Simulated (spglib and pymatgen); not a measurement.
Space group Pnma (No. 62); a = 6.2352 Å, b = 3.8408 Å, c = 7.1189 Å, α = β = γ = 90.00°

| atom | site | symmetry | x | y | z |
|---|---|---|---|---|---|
| Ta | 4c | .m. | 0.0159 | 0.2500 | 0.1886 |
| Fe | 4c | .m. | 0.1489 | 0.2500 | 0.5615 |
| Ge | 4c | .m. | 0.2267 | 0.7500 | 0.3820 |

The cell is strained by +3 % along [001]; perpendicular directions and fractional coordinates are kept.

Task: Give the symmetry of the changed crystal and its independent sites.

Result: Orthorhombic, point group mmm (order 8, from 8), Pearson symbol oP12. Sites in one of the equivalent settings:

Space group Pnma (No. 62); a = 6.2352 Å, b = 3.8408 Å, c = 7.3325 Å, α = β = γ = 90.00°

```
atom  site  symmetry       x       y       z
----  ----  --------  ------  ------  ------
Ta      4c       .m.  0.0159  0.2500  0.1886
Fe      4c       .m.  0.1489  0.2500  0.5615
Ge      4c       .m.  0.2267  0.7500  0.3820
```

The structure is the DFT-relaxed one (GGA, GGA+U or r2SCAN) of Materials Project entry mp-1103196. Worked out with spglib and pymatgen to 0.01 Å.
